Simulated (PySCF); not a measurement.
Gas-phase reaction: 5 ethylsilane = SiH4 + 4 CH3SiH2 + 2 C3H8

Computed with PySCF and rigid-rotor harmonic-oscillator thermochemistry at 1 bar. † marks an energy on the PBE0/def2-TZVP geometry and frequencies; other levels use their own. 6-31G* has spherical d functions here. Open shells (unrestricted): CH3SiH2 (multiplicity 2); the rest are closed-shell singlets. CH3SiH2: computed as isolated molecules; such fragments, hydroxides, amides, oligomers or adducts are transient or little studied in the gas.

LDA/def2-TZVP† gives ΔH°(298 K) = 607 kJ.

Problem. What do PBE0/def2-TZVP, HF/6-31G*, ωB97M-V/def2-TZVP† give?

Solution. PBE0/def2-TZVP: 518 kJ; HF/6-31G*: 400 kJ; ωB97M-V/def2-TZVP†: 589 kJ. For scale, ΔH°(298 K) is 607 kJ at this level, 589 kJ at ωB97M-V/def2-TZVP†, and runs from 396 to 679 kJ over the 20 levels computed.
